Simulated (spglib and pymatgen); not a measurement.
Film: TbSnAu, P6₃mc (No. 186), a = b = 4.6763 Å, c = 7.4836 Å, α = β = 90.00°, γ = 120.00°.

Substrate: Pt, Fm-3m (No. 225), a = b = c = 3.9432 Å, α = β = γ = 90.00°; face (111).

**Question.** How well do low-index faces of TbSnAu match Pt (111)? Give a small common cell within about 3 % in length and 1 % in angle.

**Answer.** This is not unique; one that fits is lattice matching after Zur and McGill, cells up to 250 Å², about 3 % in length and 1 % in angle, strain as put on the film; geometry alone, chemistry at the interface ignored.

```csv
film face,film meshes,substrate meshes,area (Å²),side 1 (Å),side 2 (Å),angle (°),strain 1 (%),strain 2 (%)
(001),7,19,127.9,12.15,12.15,60.0,-1.8,-1.8
(100),none,–,–,–,–,–,–,–
(110),3,28,188.5,11.15,17.41,76.1,+1.1,+2.3
(101),6,36,242.4,11.15,22.13,79.1,+1.1,+0.3
```

Pt: Structure: Materials Project mp-126, relaxed with DFT.

Coordinates from mp-31413 of the Materials Project (computed, not measured). By spglib and pymatgen, symprec 0.01 Å.
